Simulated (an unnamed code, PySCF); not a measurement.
Reaction (SMILES): CC(C)O [propan-2-ol] + 3 [H][H] (H2) → 3 C (CH4) + O (H2O)
Each molecule is optimised on its own at B3LYP-D3(BJ)/def2-TZVP (unnamed code), one conformer each, not searched for the lowest.
Geometry of the first species:
SMILES: CC(C)O
```xyz
12

O      0.0347     1.3712    -0.1556
C     -0.0020     0.0373     0.3642
H      0.8765     1.7719     0.0865
H      0.0091     0.0792     1.4623
C     -1.3197    -0.5631    -0.0881
C      1.1999    -0.7688    -0.1098
H     -1.3550    -0.6146    -1.1781
H      1.2108    -0.8247    -1.2002
H     -2.1540     0.0500     0.2534
H      2.1353    -0.3089     0.2197
H     -1.4404    -1.5708     0.3127
H      1.1710    -1.7843     0.2909
```

Quantity: energy of full hydrogenation (electronic energy difference), in eV. Cores are frozen in the correlated levels unless marked. Spin-orbit coupling is left out. No relativistic terms. CBS(X,Y): correlation extrapolated as X^-3; Hartree-Fock from the larger set. [CCSD(T)-MP2]/basis is that difference in the basis named.

RI-MP2/CBS(cc-pVTZ,cc-pVQZ)+[CCSD(T)-MP2]/cc-pVTZ (unnamed code) gives -2.42 eV.

Question: Another calculation gave -2.52 eV. Which level was it?
A) HSE06/def2-TZVPD (unnamed code)
B) wB97X-V/def2-TZVPD (unnamed code)
C) BHLYP/def2-TZVPD (unnamed code)
D) HF/def2-TZVPD (PySCF)

Answer: A, HSE06/def2-TZVPD (unnamed code). The others give -2.36 (wB97X-V), -2.80 (HF), -2.66 (BHLYP) eV.
